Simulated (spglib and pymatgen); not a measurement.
```cif
data_Si20V24
_chemical_formula_sum 'V24 Si20'
_space_group_name_H-M_alt 'Immm'
_space_group_IT_number 71
_space_group_name_Hall '-I 2 2'
_cell_length_a 4.93361
_cell_length_b 8.04813
_cell_length_c 14.89044
_cell_angle_alpha 90.000
_cell_angle_beta 90.000
_cell_angle_gamma 90.000
loop_
_atom_site_label
_atom_site_type_symbol
_atom_site_symmetry_multiplicity
_atom_site_Wyckoff_symbol
_atom_site_fract_x
_atom_site_fract_y
_atom_site_fract_z
_atom_site_occupancy
V1 V 4 i 0.00000 0.00000 0.34880 1
V2 V 4 e 0.24680 0.00000 0.00000 1
V3 V 8 k 0.25000 0.25000 0.25000 1
V4 V 8 l 0.00000 0.27970 0.08730 1
Si1 Si 4 i 0.00000 0.00000 0.16740 1
Si2 Si 4 j 0.00000 0.50000 0.21250 1
Si3 Si 4 f 0.24220 0.00000 0.50000 1
Si4 Si 8 l 0.00000 0.30880 0.39490 1
```

Question: Compute the powder pattern for Cu Kα radiation (λ = 1.54184 Å).

Answer: Simulated powder pattern, Cu Kα, λ = 1.54184 Å (kinematic, ideal powder, no thermal factors, no anomalous dispersion; the 30 strongest lines at most, above 1 %, up to 2θ = 90°):

```tsv
2θ (°)	d (Å)	I/Imax (%)	hkl
18.95	4.683	6.1	(101)
21.03	4.225	13	(013)
22.09	4.024	5.2	(020)
25.16	3.540	15	(022)
29.26	3.052	13	(121)
32.11	2.788	4.9	(114)
36.20	2.482	5.0	(006)
38.13	2.360	5.7	(033)
38.19	2.357	24	(130)
41.95	2.154	10	(125)
42.28	2.137	17	(116)
42.81	2.112	93	(026)
44.04	2.056	67	(204)
44.78	2.024	100	(222)
45.06	2.012	39	(040)
45.55	1.991	24	(134)
46.49	1.953	9.6	(107)
48.94	1.861	6.3	(008)
49.80	1.831	5.0	(224)
62.51	1.486	7.4	(208)
64.83	1.438	25	(244)
66.74	1.402	4.5	(147)
71.97	1.312	6.4	(334)
72.58	1.303	9.7	(156)
76.82	1.241	4.4	(0 0 12)
77.37	1.233	10	(400)+(343)
78.74	1.215	21	(2 2 10)
80.33	1.195	8.3	(248)
81.58	1.180	6.1	(066)
82.96	1.164	10	(262)
```

Structure: Materials Project mp-1191287, relaxed with DFT. (spglib and pymatgen; tolerance 0.01 Å.)
